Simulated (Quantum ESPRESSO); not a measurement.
# E(M) of YbRu

How stiff is the total moment of YbRu, and does E(M) have further minima?

Calculated with Quantum ESPRESSO 7.5; PBE; plane waves with SSSP 1.3 efficiency PBE potentials, no spin-orbit coupling.

## Step 1: The structure

The structure is cubic, space group Pm-3m (No. 221). The conventional cell has a = 3.312 Å, b = 3.312 Å, c = 3.312 Å, α = 90.00°, β = 90.00°, γ = 90.00°. Nearest to Yb lie 8 Ru at 2.87 Å. Ru has 8 Yb at 2.87 Å nearest. Farther neighbours are not listed.

The cell comes from Materials Project 2023-11-01, a database of computed structures, and need not be the stable phase.

## Step 2: No moment imposed

pw.in reads:

```
&CONTROL
  calculation = 'scf'
  prefix = 'pwscf'
  outdir = './tmp'
  pseudo_dir = './pseudo'
  disk_io = 'nowf'
  tprnfor = .true.
  tstress = .true.
/
&SYSTEM
  ibrav = 0
  nat = 2
  ntyp = 2
  ecutwfc = 60
  ecutrho = 400
  nbnd = 28
  occupations = 'smearing'
  smearing = 'fd'
  degauss = 0.00734986
  nspin = 2
  starting_magnetization(1) = 0.0417
  starting_magnetization(2) = 0
/
&ELECTRONS
  conv_thr = 4d-09
  electron_maxstep = 150
  mixing_beta = 0.3
/
ATOMIC_SPECIES
Yb    173.0540 Yb.paw.z_24.atompaw.wentzcovitch.v1.2.upf
Ru    101.0700 Ru_ONCV_PBE-1.0.oncvpsp.upf
CELL_PARAMETERS bohr
   6.2587956015    0.0000000000    0.0000000000
   0.0000000000    6.2587956015    0.0000000000
   0.0000000000    0.0000000000    6.2587956015
ATOMIC_POSITIONS crystal
Yb      0.5000000000    0.5000000000    0.5000000000
Ru      0.0000000000    0.0000000000    0.0000000000
K_POINTS automatic
8 8 8 0 0 0
```

Launch:

```console
OMP_NUM_THREADS=1 mpirun -n 2 pw.x -nk 2 -in pw.in > pw.out
```

Log:

```text
Program PWSCF v.7.5 starts

     file Yb.paw.z_24.atompaw.wentzcovitch.v1.2.upf: wavefunction(s)  6S 0P 5D 0D 4F 0F renormalized
     Message from routine setup:
     using ibrav=0 with symmetry is DISCOURAGED, use correct ibrav instead

     K-points division:     npool     =       2
     Subspace diagonalization in iterative solution of the eigenvalue problem:

     G-vector sticks info
     --------------------
     sticks:   dense  smooth     PW     G-vecs:    dense   smooth      PW
     Sum        1237     749    233                33059    15515    2601

     Using Slab Decomposition

     bravais-lattice index     =            0
     lattice parameter (alat)  =       6.2588  a.u.
     unit-cell volume          =     245.1728 (a.u.)^3
     number of atoms/cell      =            2
     number of atomic types    =            2
     number of electrons       =        40.00
     number of Kohn-Sham states=           28
     kinetic-energy cutoff     =      60.0000  Ry
     charge density cutoff     =     400.0000  Ry
     scf convergence threshold =      4.0E-09
     mixing beta               =       0.3000
     number of iterations used =            8  plain     mixing
     Exchange-correlation= PBE
                           (   1   4   3   4   0   0   0)

     celldm(1)=   6.258796  celldm(2)=   0.000000  celldm(3)=   0.000000
     celldm(4)=   0.000000  celldm(5)=   0.000000  celldm(6)=   0.000000

     crystal axes: (cart. coord. in units of alat)
               a(1) = (   1.000000   0.000000   0.000000 )
               a(2) = (   0.000000   1.000000   0.000000 )
               a(3) = (   0.000000   0.000000   1.000000 )

     reciprocal axes: (cart. coord. in units 2 pi/alat)
               b(1) = (  1.000000  0.000000  0.000000 )
               b(2) = (  0.000000  1.000000  0.000000 )
               b(3) = (  0.000000  0.000000  1.000000 )

     PseudoPot. # 1 for Yb read from file:
     Yb.paw.z_24.atompaw.wentzcovitch.v1.2.upf
     Pseudo is Projector augmented-wave + core cor, Zval = 24.0
     Generated using ATOMPAW code
     Shape of augmentation charge: BESSEL
     Using radial grid of 1117 points,  8 beta functions with:
                l(1) =   0
                l(2) =   0
                l(3) =   1
                l(4) =   1
                l(5) =   2
                l(6) =   2
                l(7) =   3
                l(8) =   3
     Q(r) pseudized with 0 coefficients

     PseudoPot. # 2 for Ru read from file:
     Ru_ONCV_PBE-1.0.oncvpsp.upf
     Pseudo is Norm-conserving, Zval = 16.0
     Generated using ONCVPSP code by D. R. Hamann
     Using radial grid of 1458 points,  6 beta functions with:
                l(1) =   0
                l(2) =   0
                l(3) =   1
                l(4) =   1
                l(5) =   2
                l(6) =   2

     atomic species   valence    mass     pseudopotential
     Yb               24.00   173.05400     Yb( 1.00)
     Ru               16.00   101.07000     Ru( 1.00)

     Starting magnetic structure
     atomic species   magnetization
     Yb              0.042
     Ru              0.000

     48 Sym. Ops., with inversion, found

   Cartesian axes

     site n.     atom                  positions (alat units)
         1        Yb     tau(   1) = (   0.5000000   0.5000000   0.5000000  )
         2        Ru     tau(   2) = (   0.0000000   0.0000000   0.0000000  )

     number of k points=    35  Fermi-Dirac smearing, width (Ry)=  0.0073
                       cart. coord. in units 2pi/alat
        k(    1) = (   0.0000000   0.0000000   0.0000000), wk =   0.0019531
        k(    2) = (   0.0000000   0.0000000   0.1250000), wk =   0.0117188
        k(    3) = (   0.0000000   0.0000000   0.2500000), wk =   0.0117188
        k(    4) = (   0.0000000   0.0000000   0.3750000), wk =   0.0117188
        k(    5) = (   0.0000000   0.0000000  -0.5000000), wk =   0.0058594
        [... 30 further k-points ...]

     Dense  grid:    33059 G-vectors     FFT dimensions: (  40,  40,  40)

     Smooth grid:    15515 G-vectors     FFT dimensions: (  32,  32,  32)

     Generating pointlists ...
     new r_m :   0.3572 (alat units)  2.2359 (a.u.) for type    1
     new r_m :   0.3572 (alat units)  2.2359 (a.u.) for type    2

     Initial potential from superposition of free atoms

     starting charge      39.9954, renormalised to      40.0000
     Starting wfcs are   42 randomized atomic wfcs
     Checking if some PAW data can be deallocated...

     Self-consistent Calculation

     iteration #  1     ecut=    60.00 Ry     beta= 0.30
     Davidson diagonalization with overlap
     ethr =  1.00E-02,  avg # of iterations =  5.5

     Threshold (ethr) on eigenvalues was too large:
     Diagonalizing with lowered threshold

     Davidson diagonalization with overlap
     ethr =  2.88E-04,  avg # of iterations =  2.8

     total energy              =   -1199.61373651 Ry
     estimated scf accuracy    <       0.10691528 Ry

     total magnetization       =     0.47 Bohr mag/cell
     absolute magnetization    =     0.47 Bohr mag/cell

     iteration #  2     ecut=    60.00 Ry     beta= 0.30
     Davidson diagonalization with overlap
     ethr =  2.67E-04,  avg # of iterations =  2.4

     total energy              =   -1199.59502403 Ry
     estimated scf accuracy    <       0.38602484 Ry

     total magnetization       =     1.19 Bohr mag/cell
     absolute magnetization    =     1.19 Bohr mag/cell

     iteration #  3     ecut=    60.00 Ry     beta= 0.30
     Davidson diagonalization with overlap
     ethr =  2.67E-04,  avg # of iterations =  1.7

     total energy              =   -1199.63899331 Ry
     estimated scf accuracy    <       0.21708141 Ry

     total magnetization       =     0.25 Bohr mag/cell
     absolute magnetization    =     0.25 Bohr mag/cell

     [... further iterations left out ...]

     iteration # 19     ecut=    60.00 Ry     beta= 0.30
     Davidson diagonalization with overlap
     ethr =  7.23E-11,  avg # of iterations =  2.8

     total energy              =   -1199.64850896 Ry
     estimated scf accuracy    <       0.00000001 Ry

     total magnetization       =     0.34 Bohr mag/cell
     absolute magnetization    =     0.35 Bohr mag/cell

     iteration # 20     ecut=    60.00 Ry     beta= 0.30
     Davidson diagonalization with overlap
     ethr =  3.61E-11,  avg # of iterations =  2.6

     total energy              =   -1199.64850902 Ry
     estimated scf accuracy    <          4.8E-09 Ry

     total magnetization       =     0.34 Bohr mag/cell
     absolute magnetization    =     0.35 Bohr mag/cell

     iteration # 21     ecut=    60.00 Ry     beta= 0.30
     Davidson diagonalization with overlap
     ethr =  1.19E-11,  avg # of iterations =  2.5

     total energy              =   -1199.64850907 Ry
     estimated scf accuracy    <          8.7E-09 Ry

     total magnetization       =     0.34 Bohr mag/cell
     absolute magnetization    =     0.35 Bohr mag/cell

     iteration # 22     ecut=    60.00 Ry     beta= 0.30
     Davidson diagonalization with overlap
     ethr =  1.19E-11,  avg # of iterations =  1.1

     Magnetic moment per site  (integrated on atomic sphere of radius R)
     atom   1 (R=0.357)  charge= 21.9230  magn=  0.2071
     atom   2 (R=0.357)  charge= 14.5803  magn=  0.1255

     End of self-consistent calculation

     [... lines left out ...]
     the Fermi energy is    19.6416 ev

!    total energy              =   -1199.64850907 Ry
     estimated scf accuracy    <          3.0E-09 Ry
     smearing contrib. (-TS)   =      -0.01357645 Ry
     internal energy E=F+TS    =   -1199.63493261 Ry

     The total energy is F=E-TS. E is the sum of the following terms:
     one-electron contribution =    -349.60947425 Ry
     hartree contribution      =     170.92711751 Ry
     xc contribution           =     -58.27243454 Ry
     ewald contribution        =    -475.57365944 Ry
     one-center paw contrib.   =    -487.10648189 Ry

     total magnetization       =     0.34 Bohr mag/cell
     absolute magnetization    =     0.35 Bohr mag/cell

     convergence has been achieved in  22 iterations

     Forces acting on atoms (cartesian axes, Ry/au):

     atom    1 type  1   force =     0.00000000    0.00000000    0.00000000
     atom    2 type  2   force =     0.00000000    0.00000000    0.00000000

     Total force =     0.000000     Total SCF correction =     0.000000

     Computing stress (Cartesian axis) and pressure

          total   stress  (Ry/bohr**3)                   (kbar)     P=       52.98
   0.00036012   0.00000000   0.00000000           52.98        0.00        0.00
   0.00000000   0.00036012   0.00000000            0.00       52.98        0.00
   0.00000000   0.00000000   0.00036012            0.00        0.00       52.98

=------------------------------------------------------------------------------=
   JOB DONE.
=------------------------------------------------------------------------------=
```

Elapsed: 77 s, on 2 MPI ranks of Arm Neoverse V2, shared host; peak memory 0.49 GiB.

Spin moment in the atom's sphere by atom:

```tsv
atom	spin moment in the atom's sphere (μB)
Yb1	0.207
Ru2	0.126
```

Numbers from this step:

- smearing term TS: 0.1847 eV
- pressure: 5.298 GPa
- magnetization: 0.339 μB
- absolute magnetization: 0.347 μB
- final state: ferromagnetic

## Step 3: Moment fixed at 0 μB

The two spin channels are filled to separate Fermi energies, so that the total moment meets the target. Half of the up one less the down one is the slope dE/dM.

pw.in: that of step 2 with these lines changed.

```diff
@@ -20,4 +20,5 @@
   nspin = 2
-  starting_magnetization(1) = 0.0417
+  starting_magnetization(1) = 0.0021
   starting_magnetization(2) = 0
+  tot_magnetization = 0
 /
```

Log:

```text
     [... lines left out ...]
Program PWSCF v.7.5 starts
     [... lines left out ...]
     number of atoms/cell      =            2
     [... lines left out ...]
     number of electrons       =        40.00 (up:  20.00, down:  20.00)
     number of Kohn-Sham states=           28
     kinetic-energy cutoff     =      60.0000  Ry
     charge density cutoff     =     400.0000  Ry
     scf convergence threshold =      4.0E-09
     [... lines left out ...]
     48 Sym. Ops., with inversion, found
     [... lines left out ...]
     number of k points=    35  Fermi-Dirac smearing, width (Ry)=  0.0073
     [... lines left out ...]
     iteration # 16     ecut=    60.00 Ry     beta= 0.30
     [... lines left out ...]
     Magnetic moment per site  (integrated on atomic sphere of radius R)
     atom   1 (R=0.357)  charge= 21.9242  magn= -0.0000
     atom   2 (R=0.357)  charge= 14.5798  magn=  0.0000
     [... lines left out ...]
     the spin up/dw Fermi energies are    19.6414   19.6414 ev
!    total energy              =   -1199.64849266 Ry
     estimated scf accuracy    <          1.5E-09 Ry
     smearing contrib. (-TS)   =      -0.01368179 Ry
     [... lines left out ...]
     total magnetization       =     0.00 Bohr mag/cell
     absolute magnetization    =     0.00 Bohr mag/cell
     convergence has been achieved in  16 iterations
     [... lines left out ...]
     Total force =     0.000000     Total SCF correction =     0.000000
     [... lines left out ...]
          total   stress  (Ry/bohr**3)                   (kbar)     P=       50.32
     [... lines left out ...]
```

The job ended after 58 s (2 MPI ranks; peak memory 0.49 GiB; 1.9 min of CPU time).

Numbers from this step:

- magnetization: 0 μB
- absolute magnetization: 0 μB
- half the difference of the two Fermi energies: 0 meV
- largest moment: 0 μB

## Step 4: Moment fixed at 0.156 μB

pw.in: that of step 3 with these lines changed.

```diff
@@ -20,5 +20,5 @@
   nspin = 2
-  starting_magnetization(1) = 0.0021
+  starting_magnetization(1) = 0.0065
   starting_magnetization(2) = 0
-  tot_magnetization = 0
+  tot_magnetization = 0.156
 /
```

Log:

```text
     [... lines left out ...]
Program PWSCF v.7.5 starts
     [... lines left out ...]
     number of atoms/cell      =            2
     [... lines left out ...]
     number of electrons       =        40.00 (up:  20.08, down:  19.92)
     number of Kohn-Sham states=           28
     kinetic-energy cutoff     =      60.0000  Ry
     charge density cutoff     =     400.0000  Ry
     scf convergence threshold =      4.0E-09
     [... lines left out ...]
     48 Sym. Ops., with inversion, found
     [... lines left out ...]
     number of k points=    35  Fermi-Dirac smearing, width (Ry)=  0.0073
     [... lines left out ...]
     iteration # 17     ecut=    60.00 Ry     beta= 0.30
     [... lines left out ...]
     Magnetic moment per site  (integrated on atomic sphere of radius R)
     atom   1 (R=0.357)  charge= 21.9239  magn=  0.0990
     atom   2 (R=0.357)  charge= 14.5800  magn=  0.0547
     [... lines left out ...]
     the spin up/dw Fermi energies are    19.6404   19.6424 ev
!    total energy              =   -1199.64849903 Ry
     estimated scf accuracy    <          2.4E-10 Ry
     smearing contrib. (-TS)   =      -0.01366196 Ry
     [... lines left out ...]
     total magnetization       =     0.16 Bohr mag/cell
     absolute magnetization    =     0.16 Bohr mag/cell
     convergence has been achieved in  17 iterations
     [... lines left out ...]
     Total force =     0.000000     Total SCF correction =     0.000000
     [... lines left out ...]
          total   stress  (Ry/bohr**3)                   (kbar)     P=       49.61
     [... lines left out ...]
```

Wall time 61 s (2 MPI ranks); peak memory 0.49 GiB; 2 min of CPU time.

Spin moment in the atom's sphere by atom:

```tsv
atom	spin moment in the atom's sphere (μB)
Yb1	0.0990
Ru2	0.0547
```

This step gave:

| Item | Value |
| --- | --- |
| magnetization | 0.156 μB |
| absolute magnetization | 0.16 μB |
| half the difference of the two Fermi energies | -1 meV |

## Step 5: Moment fixed at 0.313 μB

pw.in: that of step 4 with these lines changed.

```diff
@@ -20,5 +20,5 @@
   nspin = 2
-  starting_magnetization(1) = 0.0065
+  starting_magnetization(1) = 0.013
   starting_magnetization(2) = 0
-  tot_magnetization = 0.156
+  tot_magnetization = 0.313
 /
```

Log:

```text
     [... lines left out ...]
Program PWSCF v.7.5 starts
     [... lines left out ...]
     number of atoms/cell      =            2
     [... lines left out ...]
     number of electrons       =        40.00 (up:  20.16, down:  19.84)
     number of Kohn-Sham states=           28
     kinetic-energy cutoff     =      60.0000  Ry
     charge density cutoff     =     400.0000  Ry
     scf convergence threshold =      4.0E-09
     [... lines left out ...]
     48 Sym. Ops., with inversion, found
     [... lines left out ...]
     number of k points=    35  Fermi-Dirac smearing, width (Ry)=  0.0073
     [... lines left out ...]
     iteration # 13     ecut=    60.00 Ry     beta= 0.30
     [... lines left out ...]
     Magnetic moment per site  (integrated on atomic sphere of radius R)
     atom   1 (R=0.357)  charge= 21.9231  magn=  0.1927
     atom   2 (R=0.357)  charge= 14.5803  magn=  0.1149
     [... lines left out ...]
     the spin up/dw Fermi energies are    19.6412   19.6419 ev
!    total energy              =   -1199.64850874 Ry
     estimated scf accuracy    <          1.7E-09 Ry
     smearing contrib. (-TS)   =      -0.01359444 Ry
     [... lines left out ...]
     total magnetization       =     0.31 Bohr mag/cell
     absolute magnetization    =     0.32 Bohr mag/cell
     convergence has been achieved in  13 iterations
     [... lines left out ...]
     Total force =     0.000000     Total SCF correction =     0.000000
     [... lines left out ...]
          total   stress  (Ry/bohr**3)                   (kbar)     P=       47.10
     [... lines left out ...]
```

Wall time 49 s (2 MPI ranks); peak memory 0.49 GiB; 98 s of CPU time.

This step gave:

```yaml
magnetization: 0.313 μB
absolute_magnetization: 0.321 μB
half_the_difference_of_the_two_fermi_energies: -0.4 meV
largest_moment: 0.1927 μB
```

## Step 6: All moments

The runs not shown differ in the target, the start and the number of states alone. The point at 0.34 μB is the free run, entered with slope zero.

Energy over the lowest against total spin moment:

```tsv
total spin moment (μB a cell)	energy over the lowest (meV a cell)
0.000	0.223
0.156	0.137
0.313	0.00451
0.339	0
0.469	0.168
0.626	1.10
0.782	3.38
0.939	7.89
```

Table of dE/dM by total spin moment:

```tsv
total spin moment (μB a cell)	dE/dM (meV/μB)
0.000	0.00217
0.156	-0.976
0.313	-0.356
0.339	0
0.469	2.94
0.626	9.57
0.782	20.5
0.939	38.5
```

Largest site moment against total spin moment:

```tsv
total spin moment (μB a cell)	largest site moment (μB)
0.000	4.4e-5
0.156	0.0990
0.313	0.193
0.339	0.207
0.469	0.276
0.626	0.351
0.782	0.415
0.939	0.472
```

## Step 7: Results

| Quantity | Value |
| --- | --- |
| moment of the free run | 0.34 μB a cell |
| energy at zero total moment | 0.223 meV a cell over the lowest |
| ΔE/ΔM² from the lowest point to 0.63 and to 0.16 μB | 13 and 4.1 meV/μB² |

In words: At zero total moment the site moments vanish, so the 0.22 meV a cell is the energy of forming them. The points show one minimum alone. The cell holds one seeded atom, so opposed orders, which may lie lower, cannot form in it. Open 4f shells have many stationary orbital fillings, so the state need not be the lowest, and spin-only moments miss the orbital part. Without a U the 4f states are treated as itinerant, which they seldom are. Energies are free energies at an electronic temperature of 1160 K, which lowers moments and differences where the moments are itinerant.

[Logs and program files are shortened in this print: banners, set-up blocks, solver, clock and traceback lines can be left out without a mark of their own.]

[Logs are printed without paths, hosts, clocks, repeated set-up lines and the standing remarks that a program may print on its own settings, such as how far it seeks lower states.]

[Hosts, paths, dates, database ids (printed as entryN), source tags and the programs' standing remarks are cut or masked in the printed files.]

[Where a cell is said to come from a database of computed structures, the database is the Materials Project.]
